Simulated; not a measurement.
A geometry optimisation was started from the structure below. [pentachlorodisilane]+, multiplicity 4.

```xyz
8

Cl     1.6465    -1.9152     0.7799
Si     1.2148    -0.1772    -0.0684
Cl     2.1983     1.2823     0.7732
Si    -1.1114     0.1421     0.0198
Cl    -1.8504     0.3582     1.8909
Cl    -1.5952     1.9261    -0.9571
Cl    -2.1184    -1.3143    -0.9279
H      1.6158    -0.3020    -1.5104
```
Charge +1, spin multiplicity 4.

Task: Where does a relaxation with PBE/def2-SVP, unrestricted as run take it?

Result: After 68 energy evaluations the energy has fallen by 294.1 kJ/mol and it ends as a complex of Cl2HSi + Cl3Si (closest contact Cl3···Cl5 2.8 Å, total charge +1). Against the intended bonding: No longer counted as bonds: Si2–Si4 (2.35 → 5.87 Å). The end point (C1): very flat minimum (lowest mode 6 cm⁻¹; its symmetry is not resolved).

Final geometry:
```xyz
8

Cl     4.1773    -1.4278     0.6695
Si     2.1604    -1.6947     1.0497
Cl     1.5129     0.2932     0.4742
Si    -2.1344     1.9188    -0.6822
Cl    -1.2734     0.6950     0.8960
Cl    -4.0836     1.8948     0.0160
Cl    -1.9008     0.9703    -2.4800
H      1.5416    -2.6497     0.0567
```

At this level the state lies 321.9 kJ/mol above the end found at multiplicity 2. At the end point <S²> = 3.75. Which piece holds the charge and spin is not read from the run. Bonds are judged by distance (1.2 times the sum of covalent radii, 1.32 for bridging hydrogen, 1.5 where pieces are held stiffly; atoms across a flat four-ring of two O, N, S or halogen bridges, and doubly bridged s-block atoms, are not joined).
